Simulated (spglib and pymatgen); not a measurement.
Te4Mo3: one structure

Given:

```xyz
14
Lattice="5.1792 2.9902 3.9824 -5.1792 2.9902 3.9824 0.0000 -5.9804 3.9824" Properties=species:S:1:pos:R:3 pbc="T T T"
Te     0.0000     0.0000     3.3941
Te     0.0000     0.0000     8.5531
Te     1.3769     3.0661     6.9263
Te    -1.3769    -3.0661     5.0208
Te    -3.3437    -0.3406     6.9263
Te     3.3437     0.3406     5.0208
Te     1.9668    -2.7254     6.9263
Te    -1.9668     2.7254     5.0208
Mo     3.6379     3.1136     5.1162
Mo    -3.6379    -3.1136     6.8309
Mo    -4.5154     1.5937     5.1162
Mo     4.5154    -1.5937     6.8309
Mo     0.8775    -4.7073     5.1162
Mo    -0.8775     4.7073     6.8309
```

Problem. What is the symmetry of this crystal? Give space group, standard cell and sites.

Solution. Trigonal, point group -3, Pearson symbol hR14; the primitive cell holds 14 atoms. Sites, in one of the equivalent choices of origin:

Space group R-3, hexagonal axes (No. 148); a = 10.3584 Å, b = 10.3584 Å, c = 11.9471 Å, α = 90.00°, β = 90.00°, γ = 120.00°

```tsv
atom	site	symmetry	x	y	z
Te	6c	3.	0.0000	0.0000	0.2841
Te	18f	1	0.0295	0.3249	0.0869
Mo	18f	1	0.1557	0.1419	0.0949
```

Coordinates from mp-8601 of the Materials Project (computed, not measured). Analysis: spglib and pymatgen, 0.01 Å.
